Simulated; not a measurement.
We look at the surface energy of the YC(100) slab, the mean of its two faces. Reaction: 4 YC (rock salt) → cell A.

Cell A: a slab of YC (rock salt, Fm-3m) cut along (100), 8 atoms, oblique cell of 3.60 × 5.08 Å (12.9 Å²), symmetry P4/nmm within 0.02 Å, 7.6 Å thick under 16 Å of vacuum, in-plane vectors held at the crystal's; planes from bottom to top: YC × 4; all atoms within 0.5 Å of the crystal's sites, in a cell too small to show a reconstruction; the host is a structure built by hand that this text hasn't matched to a measured one; spin state with PBE: run without spin, k-point mesh 12×8×1.
```
YC
1.0
    3.59556     0.00000     0.00000
   -3.59556     3.59556     0.00000
    0.00000     0.00000    23.62733
C Y
4 4
Direct
  0.00000   0.00000   0.44634
  0.00000   0.50000   0.34344
  0.00000   0.00000   0.65656
  0.00000   0.50000   0.55366
  0.00000   0.00000   0.33936
  0.00000   0.50000   0.44653
  0.00000   0.00000   0.55347
  0.00000   0.50000   0.66064
```

Reference: YC (rock salt, Fm-3m), 2 atoms in the cell, the relaxed perfect crystal repeated, atoms not moved again; this is a structure built by hand that this text hasn't matched to a measured one, k-point mesh 12×8×12 on the run's own vectors.

All numbers come from an electronic-structure code, plane waves with PAW, the program's default PAW set, cutoff 420 eV. The structures are at rest with PBE, within the held lattices. Neutral cells; Fermi-Dirac smearing of at most 0.05 eV in the solids, energies taken to zero width. A dispersion term (D3(BJ), or D4 for r2SCAN) was computed beside these levels and is taken off wherever the name lacks it. No zero-point or thermal terms. The structures are the rest points that the relaxations reached, not proven lowest. Values are for these cell sizes.

### Question
Predict the value from PBE.

### Answer
1.05 J/m², for 4 YC (rock salt) → cell A.
